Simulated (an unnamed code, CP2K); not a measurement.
# Code comparison for La2CdNi2 (P1, 5 atoms in the cell)

Self-consistent single point, at a second geometry (lattice scaled by 0.98). First geometry:

```xyz
5
Lattice="2.0026 -7.4668 0.0000 2.0026 7.4668 0.0000 0.0000 0.0000 3.8402" Properties=species:S:1:pos:R:3 pbc="T T T"
La     1.9901    -2.0273     1.8947
La     2.0132     2.0373     1.9272
Cd     0.0010     0.0001    -0.0135
Ni     1.9943    -4.4443     0.0135
Ni     2.0117     4.4342     0.0183
```

Shared settings, as the unnamed code writes them: kpoints.mp_grid.grid = 4 4 4; scf.occupations.method = fermi_dirac; scf.occupations.width = 0.0073 Ry. Potentials and cutoffs stand in the table.

```csv
code,model,ΔF from the first geometry (meV/atom),pressure (GPa),cutoff
unnamed code,"PBEsol, PAW files made with PBE",-5.9,1.49,default
CP2K,"PBEsol, GPW, DZVP-MOLOPT-SR-GTH basis, GTH-PBE potentials (GTH_POTENTIALS)",4.6,2.92,grid 600 Ry
```

On the unnamed code's run: spin polarisation is off.

The spread over the programs that give each value: ΔF from the first geometry within 10.5 meV/atom; pressure within 1.43 GPa.

CP2K uses small atom-centred bases, whose incompleteness enters pressures, forces and empty levels differently from a plane-wave cutoff. The unnamed code's pressure is given at a fixed set of plane waves, as the other plane-wave codes print theirs.

The shared mesh is coarse (it stands for a supercell whose shortest vector is 15 Å), so the values are not converged in it.

The starting cell comes from a database of computed structures (which also holds hypothetical and non-ambient phases and stackings), without a prior relaxation at this level. Its atoms were displaced at random from the sites of space group no. 65. For this run, on top of that: lattice scaled by 0.98.

Keys are those of the unnamed code.
